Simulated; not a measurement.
# KBaBrF2 (perovskite-derived) (P4/mmm): a band-gap study from PBE to G0W0 at the band limit, part 2 of 2

Wanted: the gap of KBaBrF2 (perovskite-derived) (P4/mmm) by functionals, hybrids and G0W0, carried to the basis limit, with what remains uncertain.

Density functionals, hybrids, G0W0, plane waves, PAW. Known limits of the many-body steps: not at the basis limit; no spin-orbit coupling; coarse k mesh.

So far. Step 4 (PBE+SOC): The gap stands −0.12 eV against PBE. Step 5 (HSE06): The gap stands +1.55 eV against PBE, and the valence top moves to (0.500, 0.500, 0.000).

### 6. G0W0, 4×4×2 mesh, 125 empty bands, screening to 48 eV

Now the one-shot GW correction: screening in the RPA, then the self-energy of the levels asked for.

This step: G0W0 on PBE, plane waves, PAW.

File input.yaml:

```yaml
crystal:
  lattice:
    - [4.9949749231, 0.0, 0.0]
    - [0.0, 4.9949749231, 0.0]
    - [0.0, 0.0, 6.6804568635]
  atoms:
    - { symbol: K, position: [0.0, 0.0, 0.0] }
    - { symbol: Ba, position: [0.5, 0.5, 0.5] }
    - { symbol: F, position: [0.0, 0.5, 0.5] }
    - { symbol: Br, position: [0.5, 0.5, 0.0] }
    - { symbol: F, position: [0.5, 0.0, 0.5] }
kpoints:
  mp_grid: { grid: [4, 4, 2] }
hamiltonian:
  xc: pbe
scf:
  occupations: { method: fixed }
gw:
  n_empty_bands: 125
  ecut_chi: 48
  qp_bands: [v2, c2]
  qp_kpoints: band_edges
  screening: { model: contour_deformation }
```

Run with:

```sh
$ dft run input.yaml --threads 4 --pin off --max-ram 17510MiB --backend cpu --events-out ev --progress --plain --runs-dir out
```

Numbers of over 12 decimals in the logs are rounded to 6 here.

The log of the run:

```text
[...]
Crystal: 5 atoms, lattice volume = 166.676 Å³
Basis set: ecut = 420 eV, 3227 PW (Γ)
Bands: 25, of which v1, the nominal top of the filled ones, is band 20 counted from 1 (19 counted from 0)
Symmetry: 16 space group operations
[...]
k-points: 12 of 32
[...]
1    22      6.9191    -3.5085    -2.5781    -6.9619  0.8743     7.8013     7.7943  root
[...]
11    19      0.1334   -23.5315     3.6096   -18.0826  0.7938    -1.7606    -1.7059  root
    11    20      0.2481   -30.8108     5.6589   -23.0134  0.7628    -1.9829    -1.8904  root
    11    21      7.0683    -2.8353    -2.7467    -6.5963  0.8723     8.0924     8.0827  root
    11    22      7.4976    -3.3961    -2.7577    -7.5621  0.8694     8.9258     8.9059  root
[key lines of the parts left out:]
SCF converged after 6 iterations
Free energy (F): -11895.828924 eV
Fermi energy:    0.628555 eV
```

Run time: 22 s. Hardware: 4 threads of Arm Neoverse V1, shared host; peak memory 0.65 GiB.

Numbers from this step:

* bands summed: 145
* RPA ε∞ on this mesh (eigenvalues): 2.063, 2.063, 2.196
* plane waves in the screening matrix: 123
* G0W0 gap on the mesh: 6.934 eV
* k of the valence top: 0, 0, 0
* k of the conduction bottom: 0, 0, 0
* starting gap on the mesh: 4.223 eV
* least direct G0W0 gap on the computed points: 6.934 eV

The gap on the mesh goes from 4.22 eV to 6.93 eV, a correction of +2.71 eV. Between the two edge states, bare exchange in place of the xc potential would open the gap by 10.46 eV, and correlation takes back 7.75 eV.

### 7. G0W0, 4×4×2 mesh, 497 empty bands, screening to 120 eV

Another rung: the empty bands reach about as high as the screening cutoff, so the two stay in balance.

input.yaml: that of step 6 with these lines changed.

```diff
@@ -18,4 +18,4 @@
 gw:
-  n_empty_bands: 125
-  ecut_chi: 48
+  n_empty_bands: 497
+  ecut_chi: 120.0
   qp_bands: [v2, c2]
```

The log of the run:

```text
[...]
Crystal: 5 atoms, lattice volume = 166.676 Å³
Basis set: ecut = 420 eV, 3227 PW (Γ)
Bands: 25, of which v1, the nominal top of the filled ones, is band 20 counted from 1 (19 counted from 0)
Symmetry: 16 space group operations
[...]
k-points: 12 of 32
[...]
SCF iter   1: F=—  HF=-11895.831540 eV  |F-HF|=—  |Δ(HF+E_count)|=         —  Δρ=1.31e-3  dr2=7.20e-3  ethr=1.77e-3  ⟨swp⟩=5.0  Hψ=1357  notcnv=0  defer=22
[...]
SCF iter   6: F=-11895.828924 eV  HF=-11895.828924 eV  |F-HF|=4.61e-8  |Δ(HF+E_count)|=   1.57e-6  Δρ=4.18e-6  dr2=3.77e-8  ethr=2.50e-10  ⟨swp⟩=10.9  Hψ=1712  notcnv=0
SCF 1 converged in 6 iterations: F = -11895.828924 eV  dr2 = 3.77e-8
[...]
G₀W₀ screening: q 1/12
[... further progress lines ...]
SCF converged after 6 iterations
Free energy (F): -11895.828924 eV
[...]
Internal energy: -11895.828924 eV  (E = F + TS)
E sigma→0 (E₀):  -11895.828924 eV
Fermi energy:    0.628555 eV
[...]
--- Band table (eV; the first three rows and the last of 12) ---
  k-point 0: bands = [... 16 lower, 0.1833, 0.2678, 0.6286, 0.6286, 4.8513, 6.9641, 7.4073, 7.4073, ... 1 higher]
  k-point 1: bands = [... 16 lower, 0.1405, 0.1405, 0.6273, 0.6273, 5.6020, 6.9191, 7.1230, 8.4580, ... 1 higher]
  k-point 2: bands = [... 16 lower, 0.0281, 0.1368, 0.2669, 0.6137, 5.5176, 7.2855, 7.4456, 7.5992, ... 1 higher]
  k-point 11: bands = [... 16 lower, -0.3155, 0.1334, 0.1334, 0.2481, 7.0683, 7.4976, 7.4976, 8.3494, ... 1 higher]
[...]
bands read: the sum over 517 bands ends inside a degenerate multiplet in 1 slot, whose members it reads at an even weight; the widest, k=11: bands 517 to 518 (counted from 1) at 1/2 each
[...]
0    19      0.6286   -30.9873     5.1738   -23.9606  0.7699    -1.2794    -1.2243  root
     0    20      0.6286   -30.9873     5.1738   -23.9606  0.7699    -1.2794    -1.2243  root
     0    21      4.8513    -3.3586    -2.6871    -6.7932  0.8757     5.6031     5.5988  root
     0    22      6.9641    -3.2544    -2.8476    -7.2910  0.8677     8.1662     8.1531  root
     1    19      0.6273   -31.0133     5.1835   -23.9782  0.7697    -1.2794    -1.2243  root
     1    20      0.6273   -31.0133     5.1835   -23.9782  0.7697    -1.2794    -1.2243  root
     1    21      5.6020    -4.3255    -2.6497    -7.8390  0.8670     6.4719     6.4657  root
     1    22      6.9191    -3.5085    -2.6920    -6.9619  0.8730     7.6856     7.6805  root
     2    19      0.2669   -20.4327     2.2357   -16.1915  0.8047    -1.7954    -1.7387  root
     2    20      0.6137   -31.0073     5.1868   -23.9703  0.7696    -1.2916    -1.2365  root
     2    21      5.5176    -3.8549    -2.7189    -7.3723  0.8713     6.3215     6.3162  root
     2    22      7.2855    -5.2294    -2.9482    -9.3311  0.8566     8.4514     8.4389  root
     3    19      0.1050   -23.5312     3.4651   -18.0623  0.7835    -1.9657    -1.8988  root
     3    20      0.6126   -31.0387     5.1988   -23.9901  0.7694    -1.2923    -1.2372  root
     3    21      6.2734    -4.6456    -2.7078    -8.2515  0.8630     7.1787     7.1715  root
     3    22      7.1817    -3.6588    -2.6645    -7.1092  0.8702     7.9733     7.9676  root
     4    19      0.2697   -20.2666     2.1747   -16.0847  0.8059    -1.7938    -1.7375  root
     4    20      0.6021   -31.0343     5.2016   -23.9840  0.7692    -1.3017    -1.2466  root
     4    21      6.7029    -4.0689    -2.9520    -7.9155  0.8649     7.6048     7.5976  root
     4    22      7.0214    -4.2447    -2.6994    -7.9102  0.8650     7.9968     7.9875  root
     5    19      0.0571   -18.6387     1.9283   -14.6647  0.8073    -2.0502    -1.9886  root
     5    20      0.6007   -31.0695     5.2149   -24.0065  0.7690    -1.3025    -1.2474  root
     5    21      7.3112    -5.5384    -2.8252    -9.4783  0.8545     8.4390     8.4259  root
     5    22      7.4358    -3.4322    -2.6455    -6.8783  0.8688     8.2423     8.2364  root
[...]
10    19      0.2480   -30.8095     5.8144   -23.0119  0.7515    -1.8113    -1.7352  root
    10    20      0.2905   -19.6246     1.9287   -15.6803  0.8103    -1.7802    -1.7251  root
    10    21      6.9025    -4.6201    -2.5989    -8.2184  0.8643     7.9109     7.9019  root
    10    22      7.1446    -5.6139    -2.8279    -9.7299  0.8557     8.4483     8.4328  root
    11    19      0.1334   -23.5315     3.4423   -18.0826  0.7839    -1.9399    -1.8732  root
    11    20      0.2481   -30.8108     5.8145   -23.0134  0.7515    -1.8109    -1.7348  root
    11    21      7.0683    -2.8353    -2.8421    -6.5963  0.8718     7.9950     7.9872  root
    11    22      7.4976    -3.3961    -2.9223    -7.5621  0.8679     8.7563     8.7413  root
```

Elapsed: 3.9 min, on 4 threads; peak memory 2.2 GiB.

This step gave:

```yaml
bands_summed: 517
rpa_eps_infinity_on_this_mesh_eigenvalues: 2.061, 2.061, 2.190
plane_waves_in_the_screening_matrix: 503
q_points_in_the_mesh: 32
g0w0_gap_on_the_mesh: 6.823 eV
k_of_the_valence_top: 0, 0, 0
k_of_the_conduction_bottom: 0, 0, 0
starting_gap_on_the_mesh: 4.223 eV
z_at_the_valence_top: 0.7699
z_at_the_conduction_bottom: 0.8757
least_direct_g0w0_gap_on_the_computed_points: 6.823 eV
```

Against the run with 4×4×2 mesh, 125 empty bands, screening to 48 eV, the gap moves by −0.11 eV.

Limits: finite bands, cutoff and mesh; no spin-orbit coupling; coarse k mesh. v1 is the top filled band, c1 the lowest empty one. Levels before and after the correction, in eV, zero at the valence-band top of each column:

```tsv
	conduction bottom	valence top
Kohn-Sham	4.22	0.00
G0W0	6.82	0.00
```

```tsv
	level	occupation	energy (eV)
Kohn-Sham	Γ v2-v1	2	0.000
Kohn-Sham	Γ c1	0	4.223
Kohn-Sham	Γ c2	0	6.336
G0W0	Γ v2-v1	2	0.000
G0W0	Γ c1	0	6.823
G0W0	Γ c2	0	9.377
```

The parts of the quasiparticle energy at the two band edges (eV; QP = start + Σx + Σc − Vxc):

```tsv
run	edge	start	Σx	Σc	Vxc	Z	QP
145 bands	valence top	0.63	-30.99	5.14	-23.96	0.78	-1.26
145 bands	conduction bottom	4.85	-3.36	-2.61	-6.79	0.88	5.67
517 bands	valence top	0.63	-30.99	5.17	-23.96	0.77	-1.22
517 bands	conduction bottom	4.85	-3.36	-2.69	-6.79	0.88	5.60
```

### 8. The ladder

Times are wall times on 4 threads of Arm Neoverse V1, shared host, good to a factor of about two. G0W0 rows are gaps on the mesh, lowered by the amount that the mesh misses the start's edges, a rough step that assumes the same correction there.

```tsv
level	gap (eV)	least direct gap (eV)	time
PBE	4.22	4.22	6.3 s
PBE+SOC	4.10	4.10	26 s
HSE06	5.77	5.82	45 s
G0W0@PBE (125 empty bands)	6.93	-	22 s
G0W0@PBE (497 empty bands)	6.82	-	3.9 min
```

### 9. Adding up the best estimate

```tsv
term	eV	running total (eV)
G0W0 on the mesh, top rung	6.823	6.823
to the limit, by a line in one over the bands through the two top rungs	−0.043	6.780
spin-orbit change, from PBE	−0.120	6.660
```

### 10. Summary of results

- PBE gap: 4.22 eV, direct
- HSE06: 5.77 eV
- G0W0, top rung on the mesh: 6.82 eV
- best estimate, G0W0@PBE with spin-orbit change: 6.66 eV
- GW settings of the top rung: 4×4×2 mesh, 497 empty bands, screening to 120 eV
- known limits: one-shot GW, static lattice; one k mesh, untested; coarse k mesh

What this shows: The best estimate for G0W0@PBE is 6.66 eV, direct on the mesh, against 4.10 eV at the start (both with spin-orbit coupling). The limit rests on the two highest rungs, unchecked by another pair. Among the functionals HSE06 comes nearest: −1.01 eV from the estimate without its spin-orbit term (6.78 eV). All runs took 6 min, 71 % of it in G0W0. The 4×4×2 mesh is coarse for this cell (its supercell is 13 Å along the shortest edge). The RPA ε∞ on it, from the PBE start, is 2.06 and 2.19; such meshes misread the long-range screening, most where the gap is narrow.

[Paths, hosts, dates, memory and timing lines, banners, echoed tables and standing remarks are left out of the program output.]

[Logs are printed without paths, hosts, clocks, repeated set-up lines and the standing remarks that a program may print on its own settings, such as how far it seeks lower states.]

[Runs of the session that timed out or met a known fault of the program may be left out.]

[Cells called generated may have been cut or substituted from an entry of the Crystallography Open Database or the Materials Project.]

[Hosts, paths, dates, database ids (printed as entryN), source tags and the programs' standing remarks are cut or masked in the printed files.]
